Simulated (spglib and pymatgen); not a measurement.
## Ca(MnAs)2: one structure

Space group P-3m1 (No. 164); a = b = 4.000 Å, c = 6.996 Å, α = β = 90.00°, γ = 120.00°

| atom | site | symmetry | x | y | z |
|---|---|---|---|---|---|
| Ca | 1a | -3m. | 0.0000 | 0.0000 | 0.0000 |
| Mn | 2d | 3m. | 0.6667 | 0.3333 | 0.3841 |
| As | 2d | 3m. | 0.3333 | 0.6667 | 0.2709 |

### Question
Which reflections appear in the electron diffraction pattern down [101]?

### Answer
one of each Friedel pair, out to 0.88 1/Å (kinematic intensities, thin crystal, no double diffraction; above 0.5 % of the strongest):

```
hkl      g (1/Å)  d (Å)  I (%)
-------  -------  -----  -----
010        0.289  3.464     20
1 0 -1     0.322  3.105    100
1 -1 -1    0.322  3.105     18
1 1 -1     0.520  1.923    4.7
1 -2 -1    0.520  1.923    4.7
2 -1 -2    0.576  1.736    5.4
020        0.577  1.732    7.4
2 0 -2     0.644  1.552    1.6
2 -2 -2    0.644  1.552     38
1 2 -1     0.777  1.287    2.7
1 -3 -1    0.777  1.287     17
2 1 -2     0.815  1.226     22
2 -3 -2    0.815  1.226    0.8
030        0.866  1.155     53
3 -1 -3    0.876  1.142     23
3 -2 -3    0.876  1.142     19
```

Coordinates from mp-5498 of the Materials Project (computed, not measured). (spglib and pymatgen; tolerance 0.01 Å.)
